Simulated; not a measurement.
A self-consistent single point of K2NaYBr6 (P1, 10 atoms in the cell) with the unnamed code.

Level of theory: PBE0 (plane waves, PAW; the unnamed code).

```xyz
10
Lattice="0.0000 5.6758 5.6758 5.6758 0.0000 5.6758 5.6758 5.6758 0.0000" Properties=species:S:1:pos:R:3 pbc="T T T"
K      8.4538     8.5924     8.4362
K      2.8946     2.8450     2.8159
Na     5.7315     5.5979     5.6454
Y     -0.0099     0.0472    -0.0048
Br     2.7630     5.5916     5.7009
Br     8.5923     5.7209     5.7193
Br     5.6927     2.7433     5.6617
Br     5.6423     8.5785     5.6906
Br     5.6820     5.6882     2.8277
Br     5.6396     5.6770     8.5889
```

Reference input (self-consistent single point, DFT, HSE06, plane waves, default PAW files): basis.ecutwfc = 420 eV; kpoints.mp_grid.grid = 2 2 2; kpoints.mp_grid.shift = 0.5 0.5 0.5; hamiltonian.xc = hse06; hamiltonian.pseudopotentials = {kind: paw}, with the files named one by one; scf.occupations.method = fixed. This run's input differs from it in these lines:

Input for the unnamed code:
```diff
@@ -24,3 +24,3 @@
 hamiltonian:
-  xc: hse06
+  xc: pbe0
   pseudopotentials:
```

Output, abridged:

```
   [... inner SCF lines left out ...]
SCF 1 stopped early in 2 iterations: F = -25127.368202 eV  dr2 = 2.65e-4
Functional: x = 0.75 pbe(κ = 0.804, μ = 0.2195149727645171) + 0.25 exact, c = pbe(β = 0.06672455060314922)
Exchange kernel: α = 0.2500, full range, Wigner–Seitz truncation, v(0) = 7091.0019 eV·Å³, q-mesh 2×2×2, nearest image of the exchange supercell L = 16.05 Å, …
SCF 2 stopped early in 6 iterations: F = -25143.783782 eV  dr2 = 4.83e-6
hybrid outer 1: dexx = +2.458e-2 eV, tail = 7.91e-5 eV
Exchange kernel: α = 0.2500, full range, Wigner–Seitz truncation, v(0) = 7091.0019 eV·Å³, q-mesh 2×2×2, nearest image of the exchange supercell L = 16.05 Å, …
SCF 3 converged in 5 iterations: F = -25143.785531 eV  dr2 = 1.78e-9
hybrid outer 2: dexx = +1.632e-6 eV, tail = 4.78e-8 eV, Δε = 4.64e-3 eV (about 1.07e-4 eV left of the loop's levels), ΔF = 2.03e-3 eV/Å (tail 5.60e-4)
hybrid SCF converged: 2 outer / 11 inner (+2 warm-up), last move |dexx| = 1.63e-6 eV, tail = 4.78e-8 eV
Stability not checked (fock_operator)
Free energy (F): -25143.785532 eV
Frozen-core exchange: fock
Internal energy: -25143.785532 eV  (E = F + TS)
E sigma→0 (E₀):  -25143.785532 eV
Fermi energy:    0.088473 eV
--- Forces (eV/Å), atoms counted from 1 ---
  atom   1  K     -0.00521321     0.01654087    -0.03002775
  atom   2  K      0.01564331     0.00129639    -0.00226257
  atom   3  Na    -0.10172599     0.17084014     0.09609401
  atom   4  Y      0.14728582    -0.63887085     0.21538560
   [... lines left out ...]
  atom  10  Br    -0.00450663     0.00017820    -0.10090551
--- Stress (GPa, compression-positive) ---
       -0.171792       0.027183      -0.035100
        0.027183      -0.041473      -0.020672
       -0.035100      -0.020672      -0.406314
  P = ⅓ Tr σ = -0.2065 GPa (-2.065 kbar)
  The stress holds the Pulay correction. Without it, at fixed plane waves, as pw.x and ABINIT print it: P = -0.2397 GPa
```

The run converged, with 13 iterations in all over 3 SCF loops. Against the reference run the pressure hardly changes (-0.19 to -0.21 GPa), the largest force hardly changes (0.688 to 0.690 eV/Å) and the gap on the mesh goes from 5.512 to 6.245 eV.

The starting cell comes from a database of computed structures (which also holds hypothetical and non-ambient phases and stackings), without a prior relaxation at this level. Its atoms were displaced at random from the sites of space group no. 225. The unnamed code's pressure includes its estimate of the finite-basis (Pulay) stress. The shifted mesh does not hold Γ, so a gap read on it misses any band edge there.

Cost on one core of a shared machine: roughly 2 min.
